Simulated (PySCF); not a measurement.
Gas-phase reaction: SiCl₄ + Si₂H₅ → 2 SiHCl₂ + SiH₃

Computed with PySCF and rigid-rotor harmonic-oscillator thermochemistry at 1 bar. † marks an energy on the PBE0/def2-TZVP geometry and frequencies. MP2 and CCSD(T) freeze the core. Open shells (unrestricted): Si₂H₅ (multiplicity 2), SiHCl₂ (multiplicity 2), SiH₃ (multiplicity 2); the rest are closed-shell singlets. Si₂H₅, SiHCl₂: computed as isolated molecules; such fragments, hydroxides, amides, oligomers or adducts are transient or little studied in the gas. MP2 isn't extrapolated to the basis-set limit. CCSD(T) isn't extrapolated to the basis-set limit.

HF/def2-TZVP† gives ΔH°(298 K) = 231 kJ.

### Question
What do MP2/def2-TZVPP†, CCSD(T)/def2-SVP†, M06-2X/def2-TZVP† give?

### Answer
MP2/def2-TZVPP†: 333 kJ; CCSD(T)/def2-SVP†: 323 kJ; M06-2X/def2-TZVP†: 307 kJ. For scale, ΔH°(298 K) is 231 kJ at this level, 338 kJ at ωB97M-V/def2-TZVP†, and runs from 231 to 352 kJ over the 20 levels computed.
